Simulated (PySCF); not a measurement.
A structure optimised at B3LYP-D3(BJ)/def2-SVP, used in a PySCF frequency run:

```xyz
10

Al    -0.1817     0.5696    -0.3861
As     0.5497    -0.8007     1.4645
H     -0.5803    -1.7934     1.1810
H     -0.3112     0.0154     2.4319
F     -0.2700     2.2298    -0.2315
O     -0.5123    -0.1413    -1.8789
C     -0.8926     0.1801    -3.1867
H     -0.1360    -0.1803    -3.9063
H     -1.8507    -0.3077    -3.4405
H     -1.0148     1.2683    -3.3394
```

Problem. Write its SMILES and formula.

Solution. C[O][Al]([F])[AsH2], CH5AlAsFO

Problem. What are its rotational constants (standard atomic weights)?

Solution. 4.3422, 1.0637, 0.86555 GHz
